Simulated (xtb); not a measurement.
A geometry relaxed with xtb 6.7.1 with GFN2-xTB, charge 0, multiplicity 1:

```xyz
6

C      0.5674     0.3409     0.0002
H     -0.6197    -1.4182    -0.0050
Cl    -2.0859     0.4512     0.0069
Cl     2.0859    -0.4512    -0.0069
H      0.6197     1.4182     0.0050
C     -0.5674    -0.3409    -0.0002
```

**Question.** Write the SMILES of this molecule.

**Answer.** `Cl/C=C/Cl`
